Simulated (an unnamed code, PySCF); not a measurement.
Gas-phase reaction (SMILES): CO[Si](O)(OC)OC + Cl (HCl) → CO[Si](Cl)(OC)OC + O (H2O); hydrogen chloride cleaves one Si-O bond, a model of a ligand-exchange step.

Each molecule is optimised on its own at B3LYP-D3(BJ)/def2-TZVP (unnamed code), one conformer each, not searched for the lowest. Cores are frozen in the correlated levels unless marked. Spin-orbit coupling is left out. No relativistic terms. Basis-set limits of correlation are two-point, X^-3; Hartree-Fock from the larger set. The bracket is a focal-point correction in the basis named. Thermal terms are rigid-rotor harmonic-oscillator values from B3LYP-D3(BJ) frequencies (unnamed code or PySCF) at 298.15 K and 1 atm. 1 Eh = 627.5095 kcal/mol.

| species | E, RI-MP2/CBS(aug-cc-pV(T+d)Z,aug-cc-pV(Q+d)Z)+[CCSD(T)-MP2]/aug-cc-pV(T+d)Z (unnamed code) (Eh) | E, PBE-D3(BJ)/def2-TZVPD (unnamed code + dftd3) (Eh) | H - E (Eh) |
|---|---|---|---|
| CO[Si](O)(OC)OC | -710.12530 | -710.46451 | 0.15597 |
| Cl (HCl) | -460.37874 | -460.62865 | 0.01000 |
| CO[Si](Cl)(OC)OC | -1094.12498 | -1094.71415 | 0.14346 |
| O (H2O) | -76.37791 | -76.38147 | 0.02495 |

Question: Work out ΔE and ΔH at 298.15 K at the first level, then ΔH at the second.

Answer: 
1. ΔE = [(-1094.12498) + (-76.37791)] - [(-710.12530) + (-460.37874)] = 0.00115 Eh = 0.7 kcal/mol at RI-MP2/CBS(aug-cc-pV(T+d)Z,aug-cc-pV(Q+d)Z)+[CCSD(T)-MP2]/aug-cc-pV(T+d)Z.
2. The terms H - E add up to 0.00244 Eh, so ΔH = (0.00115 + (0.00244))×627.5095 = 2.3 kcal/mol.
3. At PBE-D3(BJ)/def2-TZVPD the same steps give ΔE = -1.5 and ΔH = -0.0 kcal/mol, a shift of -2.3 from the first level.
4. These values are not checked against measurement here, since the tables used lack a sound gas-phase enthalpy of formation for at least one species.
